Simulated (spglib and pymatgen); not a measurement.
**CdAg$_{4}$Ge$_{2}$S$_{7}$: one structure**

CdAg4Ge2S7: monoclinic, a = 17.8097 Å, b = 6.9332 Å, c = 10.6502 Å, α = 90.00°, β = 93.22°, γ = 90.00°.

Compute d for (321) and (132) and their interplanar angle.

d(321) = 2.859 Å, d(132) = 2.099 Å, angle between normals 22.4°; both lie in the zone [1 -5 7].

Give the spacings of the planes (-1 2 1) and (013) and the angle between them.

d(-1 2 1) = 3.251 Å, d(013) = 3.156 Å, angle between normals 46.4°; both lie in the zone [5 3 -1].

Compute d for (-2 3 2) and (012) and their interplanar angle.

d(-2 3 2) = 2.072 Å, d(012) = 4.219 Å, angle between normals 32.4°; both lie in the zone [2 2 -1].

The structure is the DFT-relaxed one (GGA, GGA+U or r2SCAN) of Materials Project entry mp-542200. By spglib and pymatgen, symprec 0.01 Å.
